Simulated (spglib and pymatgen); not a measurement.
# Zn3CdS4 structure problem

An unreduced description of a crystal follows.

```cif
data_CdS4Zn3
_chemical_formula_sum 'Cd1 S4 Zn3'
_space_group_name_H-M_alt 'P 1'
_space_group_IT_number 1
_cell_length_a 7.79375
_cell_length_b 7.79375
_cell_length_c 5.51101
_cell_angle_alpha 45.000
_cell_angle_beta 135.000
_cell_angle_gamma 120.000
loop_
_space_group_symop_operation_xyz
  'x, y, z'
loop_
_atom_site_label
_atom_site_type_symbol
_atom_site_fract_x
_atom_site_fract_y
_atom_site_fract_z
_atom_site_occupancy
Cd1 Cd 0.45733 0.65824 0.28593 1
S1 S 0.72001 0.39556 0.54861 1
S2 S 0.19465 0.92092 0.49789 1
S3 S 0.72001 0.92092 0.54861 1
S4 S 0.19465 0.39556 0.54861 1
Zn1 Zn 0.95733 0.65824 0.28593 1
Zn2 Zn 0.95733 0.15824 0.28593 1
Zn3 Zn 0.45733 0.15824 0.28593 1
```

### Question
Find the space group, the conventional cell and the occupied Wyckoff positions.

### Answer
Cubic, point group -43m, Pearson symbol cP8; the primitive cell holds 8 atoms. Sites, in one of the equivalent choices of origin:

Space group P-43m (No. 215); a = b = c = 5.5110 Å, α = β = γ = 90.00°

| atom | site | symmetry | x | y | z |
|---|---|---|---|---|---|
| Zn | 3c | -42.m | 0.0000 | 0.5000 | 0.5000 |
| Cd | 1a | -43m | 0.0000 | 0.0000 | 0.0000 |
| S | 4e | .3m | 0.2627 | 0.2627 | 0.2627 |

Coordinates from mp-981379 of the Materials Project (computed, not measured). Worked out with spglib and pymatgen to 0.01 Å.
